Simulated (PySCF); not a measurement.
C₃H₇FOSi, SMILES C[SiH2][C@@H](F)C=O. Heavy atoms are numbered as in [CH3:1][SiH2:2][C@@H:3]([F:4])[CH:5]=[O:6]. Hydrogens are named by the atom that carries them.

The structure is a stationary point at PBE-D3(BJ)/def2-SVP. The structure was generated by enumeration; whether it is a known compound was not checked. One conformer was computed; it need not be the lowest.

Computed with ωB97X/def2-TZVP (PySCF).

Atomic charges (e), one atom of each kind:

| atom | Löwdin | IAO |
|---|---|---|
| C1 (CH3) | -0.46 | -0.72 |
| Si2 (SiH2) | 0.33 | 0.83 |
| C3 (CH) | -0.41 | -0.14 |
| F4 | 0.09 | -0.34 |
| C5 (CH) | -0.29 | 0.27 |
| O6 | 0.11 | -0.41 |
| H on C1 | 0.14 | 0.16 |
| H on Si2 | -0.03 | -0.13 |
| H on C3 | 0.15 | 0.16 |
| H on C5 | 0.12 | 0.11 |

Computed Mayer and Wiberg (Löwdin basis) orders of the bonds:
```json
[
 {"bond": "C1–Si2", "Mayer": "0.99", "Wiberg": "1.23"},
 {"bond": "Si2–C3", "Mayer": "0.88", "Wiberg": "0.98"},
 {"bond": "C3–F4", "Mayer": "0.96", "Wiberg": "1.59"},
 {"bond": "C3–C5", "Mayer": "0.95", "Wiberg": "1.27"},
 {"bond": "C5–O6", "Mayer": "2.05", "Wiberg": "2.75"}
]
```
